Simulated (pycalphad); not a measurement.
All values are pycalphad results on the COST 507 light-alloy database (1999) (1 atm), not direct measurements. These are 1990s assessments: newer ones move some temperatures and phases. Kinetics are ignored, which matters at the lower temperatures.

Molar enthalpy of Al-16.58Zr (at.%) in equilibrium (SER reference):

```tsv
T (K)	H (kJ/mol)	phases
2350	59.38	LIQUID
2200	54.36	LIQUID
2050	49.34	LIQUID
1975	46.84	LIQUID
1900	44.35	LIQUID
1750	26.79	LIQUID + AL3ZR
1600	18.32	AL3ZR + LIQUID
1450	12.32	AL3ZR + LIQUID
1300	7.01	AL3ZR + LIQUID
1150	1.98	AL3ZR + LIQUID
1000	-2.93	AL3ZR + LIQUID
925	-9.00	AL3ZR + FCC_A1
850	-11.46	AL3ZR + FCC_A1
700	-16.04	AL3ZR + FCC_A1
550	-20.33	AL3ZR + FCC_A1
```

Cooling from 1900 K to 925 K, across the freezing range, releases 53.4 kJ/mol, or 1420 J/g. The slope is 33 J/(mol K) in the liquid and 33 J/(mol K) just below the solidus, where it includes any heat of precipitation. Liquidus 1851 K, solidus 934 K. Changes were sought between steps of 75 K, so a narrower field can be missed.

Database names, with the compositions (at.%) that they take in these runs: AL3ZR: Al 75 Zr 25. FCC_A1 is fcc.
